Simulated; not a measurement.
# Ir(110) / 3 layers Ag(110) / Ir(110): resistance against film thickness, part 2 of 3

How does the resistance across the layers grow with the film in Ir(110) / 3 layers Ag(110) / Ir(110)?

unnamed code; plane-wave DFT, PBE, PAW files; ballistic transport by layer matching (Landauer), zero bias.

So far. Step 2 (With 3 layers): The lead's potential steps by 55 meV from period to period, which the log calls too much for a lead. The program estimates the junction's conductance to 5.7 % from the k-mesh, 0 % from the leads' distance from neutral and 23 % from their steps; more lead layers would test the latter.

### 3. With 5 layers, k-mesh 14×10×1, film layers 5

The stack now holds 5 film layers; the k-mesh follows the cell, and the energies span -0.27 to 0.27 eV.

System of this step: Ir(110) / 5 layers Ag(110) / Ir(110). The cell holds 17 atoms: 12 Ir and 5 Ag. Cell: a = 2.715 Å, b = 3.839 Å, c = 24.584 Å, α = 85.5°, β = 86.8°, γ = 90.0°. It derives from Ir and Ag. Regions: lead, 12 atoms (12 Ir); films, 5 atoms (5 Ag). The structure is stacked along c, and the current runs across the ab planes.

input.yaml reads:

```yaml
crystal:
  lattice:
    - [2.7148657757, 0.0, 0.0]
    - [0.0, 3.8394, 0.0]
    - [1.3574328878, 1.9197, 24.4711508132]
  atoms:
    - { symbol: Ir, position: [0.9861323146, 0.9861323146, 0.0277353709] }
    - { symbol: Ir, position: [0.4583969437, 0.4583969437, 0.0832061127] }
    - { symbol: Ir, position: [0.9306615728, 0.9306615728, 0.1386768545] }
    - { symbol: Ir, position: [0.4029262019, 0.4029262019, 0.1941475962] }
    - { symbol: Ir, position: [0.875190831, 0.875190831, 0.249618338] }
    - { symbol: Ir, position: [0.3474554601, 0.3474554601, 0.3050890798] }
    - { symbol: Ag, position: [0.8168702197, 0.8168702197, 0.3662595605] }
    - { symbol: Ag, position: [0.2834351099, 0.2834351099, 0.4331297803] }
    - { symbol: Ag, position: [0.75, 0.75, 0.5] }
    - { symbol: Ag, position: [0.2165648901, 0.2165648901, 0.5668702197] }
    - { symbol: Ag, position: [0.6831297803, 0.6831297803, 0.6337404395] }
    - { symbol: Ir, position: [0.1525445399, 0.1525445399, 0.6949109202] }
    - { symbol: Ir, position: [0.624809169, 0.624809169, 0.750381662] }
    - { symbol: Ir, position: [0.0970737981, 0.0970737981, 0.8058524038] }
    - { symbol: Ir, position: [0.5693384272, 0.5693384272, 0.8613231455] }
    - { symbol: Ir, position: [0.0416030563, 0.0416030563, 0.9167938873] }
    - { symbol: Ir, position: [0.5138676854, 0.5138676854, 0.9722646291] }
kpoints:
  mp_grid: { grid: [14, 10, 1] }
hamiltonian:
  xc: pbe
scf:
  occupations: { method: fermi_dirac, width: 0.1 }
output:
  transmission:
    leads: [[0, 1]]
    kmesh: [26, 20]
    e_range: [-0.27, 0.27]
    de: 0.036
  write_potential: true
  write_density: true
  volumetric_format: npy
```

Started as:

```console
$ dft run input.yaml --threads 4 --pin off --max-ram 8192MiB --backend cpu --events-out ev --progress --plain --runs-dir out
```

Numbers of over 12 decimals in the logs are rounded to 6 here.

Output:

```text
[...]
Crystal: 17 atoms, lattice volume = 255.074 Å³
Basis set: ecut = 420 eV, 5007 PW (Γ)
Bands: 180, of which v1, the nominal top of the filled ones, is band 150 counted from 1 (149 counted from 0)
Symmetry: 2 space group operations
k-points: 72 of 140
[...]
--- Transmission ---
  basis      : 93 plane waves across, 42 finite elements along
  points     : 262, standing for a mesh of 26 x 20
[...]
filled         : 4.2 meV under the level at which it is neutral
    channels       : 2.765385e0 a spin
[...]
slowest decay  : 0.0190 /Å at (0.5000, 0.2500)
  junction   : crystal 0 to crystal 0, -0.00 to 21.76 Å
    transmission   : 7.135012e-1 a spin
[...]
resistance     : 1.4086e-3 Ω µm² beyond half of each lead's own
[key lines of the parts left out:]
SCF converged after 11 iterations
Free energy (F): -181174.949633 eV
Fermi energy:    22.888748 eV
```

It took 6.1 min on 4 threads of Intel Xeon Platinum 8488C (Sapphire Rapids), shared host; peak memory 2.6 GiB; 21 min of CPU time.

Numbers from this step:

* free energy: -181174.9496 eV
* energy at zero smearing: -181174.7360 eV
* Fermi energy: 22.89 eV
* step of the lead's potential: 54.1 meV
* estimated errors of the lead's conductance: 0, 4.4, 0.1 % (band edges, k-mesh, distance from neutral)
* lead conductance per cell: 2.748 G₀
* conductance of the junction: 5.27e14 S/m²
* junction conductance per cell: 0.7088 G₀
* estimated errors of the junction's conductance: 0.1, 0.1, 6.7, 22.6, 0.1 % (energy step, band edges, k-mesh, leads' steps, distance from neutral)
* area resistance that the stack adds (contact term taken off, spin by spin): 1.409 fΩ m²

Per spin. The transmission, zone mean by energy, zero at the Fermi level:

```tsv
energy (eV)	transmission, zone mean
-0.270	0.679
-0.234	0.678
-0.198	0.669
-0.162	0.687
-0.126	0.699
-0.090	0.698
-0.054	0.695
-0.018	0.706
0.018	0.714
0.054	0.713
0.090	0.715
0.126	0.718
0.162	0.721
0.198	0.724
0.234	0.747
0.270	0.743
```

The conductance of the junction is 5.3e14 S/m², 3.7 % under the 5.5e14 S/m² of the last finished run, within the error estimates, leads' steps apart, of 5.7 and 6.7 %. The estimate from the leads' steps, 23 %, is larger still.

### 4. With 6 layers, k-mesh 14×10×1, film layers 6

The stack now holds 6 film layers; the k-mesh follows the cell, and the energies span -0.27 to 0.27 eV.

System of this step: Ir(110) / 6 layers Ag(110) / Ir(110). The cell holds 18 atoms: 12 Ir and 6 Ag. Its edges and angles: a = 2.715 Å, b = 3.839 Å, c = 26.108 Å, α = 90.0°, β = 90.0°, γ = 90.0°. It derives from Ir and Ag. Regions: lead, 12 atoms (12 Ir); films, 6 atoms (6 Ag). The structure is stacked along c, and the current runs across the ab planes.

input.yaml, the sections that differ from step 3:

```yaml
crystal:
  lattice:
    - [2.7148657757, 0.0, 0.0]
    - [0.0, 3.8394, 0.0]
    - [0.0, 0.0, 26.1075420451]
  atoms:
    - { symbol: Ir, position: [0.0, 0.0, 0.0259969492] }
    - { symbol: Ir, position: [0.5, 0.5, 0.0779908476] }
    - { symbol: Ir, position: [0.0, 0.0, 0.1299847459] }
    - { symbol: Ir, position: [0.5, 0.5, 0.1819786443] }
    - { symbol: Ir, position: [0.0, 0.0, 0.2339725427] }
    - { symbol: Ir, position: [0.5, 0.5, 0.285966441] }
    - { symbol: Ag, position: [0.0, 0.0, 0.3433028252] }
    - { symbol: Ag, position: [0.5, 0.5, 0.4059816951] }
    - { symbol: Ag, position: [0.0, 0.0, 0.468660565] }
    - { symbol: Ag, position: [0.5, 0.5, 0.531339435] }
    - { symbol: Ag, position: [0.0, 0.0, 0.5940183049] }
    - { symbol: Ag, position: [0.5, 0.5, 0.6566971748] }
    - { symbol: Ir, position: [0.0, 0.0, 0.714033559] }
    - { symbol: Ir, position: [0.5, 0.5, 0.7660274573] }
    - { symbol: Ir, position: [0.0, 0.0, 0.8180213557] }
    - { symbol: Ir, position: [0.5, 0.5, 0.8700152541] }
    - { symbol: Ir, position: [0.0, 0.0, 0.9220091524] }
    - { symbol: Ir, position: [0.5, 0.5, 0.9740030508] }
# kpoints, hamiltonian, scf, output: as in step 3
```

Output:

```text
[...]
Crystal: 18 atoms, lattice volume = 272.131 Å³
Basis set: ecut = 420 eV, 5359 PW (Γ)
Bands: 191, of which v1, the nominal top of the filled ones, is band 159 counted from 1 (158 counted from 0)
Symmetry: 8 space group operations
[...]
k-points: 48 of 140
[...]
--- Transmission ---
  basis      : 93 plane waves across, 44 finite elements along
  points     : 154, standing for a mesh of 26 x 20
[...]
filled         : 15.4 meV over the level at which it is neutral
    channels       : 2.780769e0 a spin
[...]
slowest decay  : 0.0215 /Å at (0.3846, 0.3500)
  junction   : crystal 0 to crystal 0, 0.00 to 23.39 Å
    transmission   : 7.269606e-1 a spin
[...]
resistance     : 1.3818e-3 Ω µm² beyond half of each lead's own
[key lines of the parts left out:]
SCF converged after 11 iterations
Free energy (F): -188765.385248 eV
Fermi energy:    22.578016 eV
```

It took 3.4 min on 4 threads; peak memory 2.4 GiB; 12 min of CPU time.

This step gave:

| Item | Value |
| --- | --- |
| free energy | -188765.3852 eV |
| energy at zero smearing | -188765.1633 eV |
| Fermi energy | 22.58 eV |
| step of the lead's potential | 53 meV |
| ballistic conductance of the lead | 2.05e15 S/m² |
| estimated errors of the lead's conductance | 0, 4.4, 0.3 % (band edges, k-mesh, distance from neutral) |
| lead conductance per cell | 2.759 G₀ |
| conductance of the junction | 5.35e14 S/m² |
| junction conductance per cell | 0.7197 G₀ |
| estimated errors of the junction's conductance | 0, 0.1, 6.5, 17.2, 0.4 % (energy step, band edges, k-mesh, leads' steps, distance from neutral) |
| area resistance that the stack adds (contact term taken off, spin by spin) | 1.382 fΩ m² |

Per spin. Table of transmission, zone mean by energy, zero at the Fermi level:

```tsv
energy (eV)	transmission, zone mean
-0.270	0.674
-0.234	0.674
-0.198	0.681
-0.162	0.692
-0.126	0.693
-0.090	0.694
-0.054	0.698
-0.018	0.724
0.018	0.727
0.054	0.729
0.090	0.720
0.126	0.712
0.162	0.713
0.198	0.735
0.234	0.740
0.270	0.745
```

The conductance of the junction is 5.3e14 S/m², 1.5 % over the 5.3e14 S/m² of the last finished run, within the error estimates, leads' steps apart, of 6.7 and 6.5 %. The estimate from the leads' steps, 17 %, is larger still.

### 5. With 8 layers, k-mesh 14×10×1, film layers 8

The stack now holds 8 film layers; the k-mesh follows the cell, and the energies span -0.27 to 0.27 eV.

System of this step: Ir(110) / 8 layers Ag(110) / Ir(110). The cell holds 20 atoms: 12 Ir and 8 Ag. Cell: a = 2.715 Å, b = 3.839 Å, c = 29.380 Å, α = 90.0°, β = 90.0°, γ = 90.0°. It derives from Ir and Ag. Regions: lead, 12 atoms (12 Ir); films, 8 atoms (8 Ag). The structure is stacked along c, and the current runs across the ab planes.

input.yaml reads:

```yaml
crystal:
  lattice:
    - [2.7148657757, 0.0, 0.0]
    - [0.0, 3.8394, 0.0]
    - [0.0, 0.0, 29.3803245087]
  atoms:
    - { symbol: Ir, position: [0.0, 0.0, 0.0231010534] }
    - { symbol: Ir, position: [0.5, 0.5, 0.0693031601] }
    - { symbol: Ir, position: [0.0, 0.0, 0.1155052668] }
    - { symbol: Ir, position: [0.5, 0.5, 0.1617073735] }
    - { symbol: Ir, position: [0.0, 0.0, 0.2079094802] }
    - { symbol: Ir, position: [0.5, 0.5, 0.2541115869] }
    - { symbol: Ag, position: [0.0, 0.0, 0.3050610602] }
    - { symbol: Ag, position: [0.5, 0.5, 0.3607579001] }
    - { symbol: Ag, position: [0.0, 0.0, 0.4164547401] }
    - { symbol: Ag, position: [0.5, 0.5, 0.47215158] }
    - { symbol: Ag, position: [0.0, 0.0, 0.52784842] }
    - { symbol: Ag, position: [0.5, 0.5, 0.5835452599] }
    - { symbol: Ag, position: [0.0, 0.0, 0.6392420999] }
    - { symbol: Ag, position: [0.5, 0.5, 0.6949389398] }
    - { symbol: Ir, position: [0.0, 0.0, 0.7458884131] }
    - { symbol: Ir, position: [0.5, 0.5, 0.7920905198] }
    - { symbol: Ir, position: [0.0, 0.0, 0.8382926265] }
    - { symbol: Ir, position: [0.5, 0.5, 0.8844947332] }
    - { symbol: Ir, position: [0.0, 0.0, 0.9306968399] }
    - { symbol: Ir, position: [0.5, 0.5, 0.9768989466] }
kpoints:
  mp_grid: { grid: [14, 10, 1] }
hamiltonian:
  xc: pbe
scf:
  occupations: { method: fermi_dirac, width: 0.1 }
output:
  transmission:
    leads: [[0, 1]]
    kmesh: [26, 20]
    e_range: [-0.27, 0.27]
    de: 0.036
  write_potential: true
  write_density: true
  volumetric_format: npy
```

Output:

```text
[...]
Crystal: 20 atoms, lattice volume = 306.245 Å³
Basis set: ecut = 420 eV, 6015 PW (Γ)
Bands: 214, of which v1, the nominal top of the filled ones, is band 178 counted from 1 (177 counted from 0)
Symmetry: 8 space group operations
[...]
k-points: 48 of 140
[...]
--- Transmission ---
  basis      : 93 plane waves across, 47 finite elements along
  points     : 154, standing for a mesh of 26 x 20
[...]
filled         : 8.5 meV under the level at which it is neutral
    channels       : 2.765385e0 a spin
[...]
slowest decay  : 0.0274 /Å at (0.5000, 0.2500)
  junction   : crystal 0 to crystal 0, 0.00 to 26.67 Å
    transmission   : 6.865233e-1 a spin
[...]
resistance     : 1.4869e-3 Ω µm² beyond half of each lead's own
[key lines of the parts left out:]
SCF converged after 12 iterations
Free energy (F): -203946.340412 eV
Fermi energy:    21.964357 eV
```

Elapsed: 4 min, on 4 threads; peak memory 2.9 GiB; 14 min of CPU time.

Numbers from this step:

| Item | Value |
| --- | --- |
| free energy | -203946.3404 eV |
| energy at zero smearing | -203946.1072 eV |
| Fermi energy | 21.96 eV |
| step of the lead's potential | 55 meV |
| ballistic conductance of the lead | 2.04e15 S/m² |
| estimated errors of the lead's conductance | 0, 4.4, 0.2 % (band edges, k-mesh, distance from neutral) |
| lead conductance per cell | 2.746 G₀ |
| conductance of the junction | 5.06e14 S/m² |
| junction conductance per cell | 0.6805 G₀ |
| estimated errors of the junction's conductance | 0.2, 0.1, 7.4, 31.4, 0.2 % (energy step, band edges, k-mesh, leads' steps, distance from neutral) |
| area resistance that the stack adds (contact term taken off, spin by spin) | 1.487 fΩ m² |

Per spin. Table of transmission, zone mean by energy, zero at the Fermi level:

```tsv
energy (eV)	transmission, zone mean
-0.270	0.661
-0.234	0.651
-0.198	0.654
-0.162	0.669
-0.126	0.683
-0.090	0.682
-0.054	0.665
-0.018	0.676
0.018	0.687
0.054	0.682
0.090	0.697
0.126	0.690
0.162	0.693
0.198	0.700
0.234	0.707
0.270	0.722
```

The conductance of the junction is 5.1e14 S/m², 5.4 % under the 5.3e14 S/m² of the last finished run, within the error estimates, leads' steps apart, of 6.5 and 7.4 %. The estimate from the leads' steps, 31 %, is larger still.

### 6. With 10 layers, k-mesh 14×10×1, film layers 10

The stack now holds 10 film layers; the k-mesh follows the cell, and the energies span -0.27 to 0.27 eV.

System of this step: Ir(110) / 10 layers Ag(110) / Ir(110). The cell holds 22 atoms: 12 Ir and 10 Ag. Cell: a = 2.715 Å, b = 3.839 Å, c = 32.653 Å, α = 90.0°, β = 90.0°, γ = 90.0°. It derives from Ir and Ag. Regions: lead, 12 atoms (12 Ir); films, 10 atoms (10 Ag). The structure is stacked along c, and the current runs across the ab planes.

input.yaml reads:

```yaml
crystal:
  lattice:
    - [2.7148657757, 0.0, 0.0]
    - [0.0, 3.8394, 0.0]
    - [0.0, 0.0, 32.6531069724]
  atoms:
    - { symbol: Ir, position: [0.0, 0.0, 0.020785662] }
    - { symbol: Ir, position: [0.5, 0.5, 0.0623569859] }
    - { symbol: Ir, position: [0.0, 0.0, 0.1039283099] }
    - { symbol: Ir, position: [0.5, 0.5, 0.1454996338] }
    - { symbol: Ir, position: [0.0, 0.0, 0.1870709578] }
    - { symbol: Ir, position: [0.5, 0.5, 0.2286422817] }
    - { symbol: Ag, position: [0.0, 0.0, 0.2744851493] }
    - { symbol: Ag, position: [0.5, 0.5, 0.3245995606] }
    - { symbol: Ag, position: [0.0, 0.0, 0.3747139718] }
    - { symbol: Ag, position: [0.5, 0.5, 0.4248283831] }
    - { symbol: Ag, position: [0.0, 0.0, 0.4749427944] }
    - { symbol: Ag, position: [0.5, 0.5, 0.5250572056] }
    - { symbol: Ag, position: [0.0, 0.0, 0.5751716169] }
    - { symbol: Ag, position: [0.5, 0.5, 0.6252860282] }
    - { symbol: Ag, position: [0.0, 0.0, 0.6754004394] }
    - { symbol: Ag, position: [0.5, 0.5, 0.7255148507] }
    - { symbol: Ir, position: [0.0, 0.0, 0.7713577183] }
    - { symbol: Ir, position: [0.5, 0.5, 0.8129290422] }
    - { symbol: Ir, position: [0.0, 0.0, 0.8545003662] }
    - { symbol: Ir, position: [0.5, 0.5, 0.8960716901] }
    - { symbol: Ir, position: [0.0, 0.0, 0.9376430141] }
    - { symbol: Ir, position: [0.5, 0.5, 0.979214338] }
kpoints:
  mp_grid: { grid: [14, 10, 1] }
hamiltonian:
  xc: pbe
scf:
  occupations: { method: fermi_dirac, width: 0.1 }
output:
  transmission:
    leads: [[0, 1]]
    kmesh: [26, 20]
    e_range: [-0.27, 0.27]
    de: 0.036
  write_potential: true
  write_density: true
  volumetric_format: npy
```

Output:

```text
[...]
Crystal: 22 atoms, lattice volume = 340.358 Å³
Basis set: ecut = 420 eV, 6693 PW (Γ)
Bands: 237, of which v1, the nominal top of the filled ones, is band 197 counted from 1 (196 counted from 0)
Symmetry: 8 space group operations
[...]
k-points: 48 of 140
[...]
--- Transmission ---
  basis      : 93 plane waves across, 51 finite elements along
  points     : 154, standing for a mesh of 26 x 20
[...]
filled         : 4.7 meV over the level at which it is neutral
    channels       : 2.761538e0 a spin
[...]
slowest decay  : 0.0482 /Å at (0.3846, 0.3500)
  junction   : crystal 0 to crystal 0, -0.00 to 29.94 Å
    transmission   : 7.149351e-1 a spin
[...]
resistance     : 1.3968e-3 Ω µm² beyond half of each lead's own
[key lines of the parts left out:]
SCF converged after 12 iterations
Free energy (F): -219127.265106 eV
Fermi energy:    21.535847 eV
```

It took 4.4 min on 4 threads; peak memory 3.4 GiB; 16 min of CPU time.

Numbers from this step:

```
free energy                                                                : -219127.2651 eV
energy at zero smearing                                                    : -219127.0153 eV
Fermi energy                                                               : 21.54 eV
step of the lead's potential                                               : 54 meV
ballistic conductance of the lead                                          : 2.05e15 S/m²
estimated errors of the lead's conductance                                 : 0, 4.4, 0.1 % (band edges, k-mesh, distance from neutral)
lead conductance per cell                                                  : 2.753 G₀
conductance of the junction                                                : 5.30e14 S/m²
junction conductance per cell                                              : 0.7136 G₀
estimated errors of the junction's conductance                             : 0, 0.4, 7.9, 23, 0 % (energy step, band edges, k-mesh, leads' steps, distance from neutral)
area resistance that the stack adds (contact term taken off, spin by spin) : 1.397 fΩ m²
```

Per spin. The transmission, zone mean by energy, zero at the Fermi level:

```tsv
energy (eV)	transmission, zone mean
-0.270	0.658
-0.234	0.665
-0.198	0.673
-0.162	0.697
-0.126	0.711
-0.090	0.719
-0.054	0.707
-0.018	0.715
0.018	0.715
0.054	0.712
0.090	0.713
0.126	0.707
0.162	0.704
0.198	0.727
0.234	0.735
0.270	0.754
```

The conductance of the junction is 5.3e14 S/m², 4.9 % over the 5.1e14 S/m² of the last finished run, within the error estimates, leads' steps apart, of 7.4 and 7.9 %. The estimate from the leads' steps, 23 %, is larger still.

### 7. All levels side by side

Times are for 4 threads of Intel Xeon Platinum 8488C (Sapphire Rapids), shared host. Results by setting:

```tsv
no.	film layers	area resistance that the stack adds (contact term taken off, spin by spin) (fΩ m²)	conductance of the junction (S/m²)	time	memory (GiB)
1	3	1.338	5.47e14	13 min	3.3
2	5	1.409	5.27e14	6.1 min	2.6
3	6	1.382	5.35e14	3.4 min	2.4
4	8	1.487	5.06e14	4 min	2.9
5	10	1.397	5.30e14	4.4 min	3.4
```

(Part 2 of 3 ends here.)

[Logs are printed without paths, hosts, clocks, repeated set-up lines and the standing remarks that a program may print on its own settings, such as how far it seeks lower states.]

[Hosts, paths, dates, database ids (printed as entryN), source tags and the programs' standing remarks are cut or masked in the printed files.]
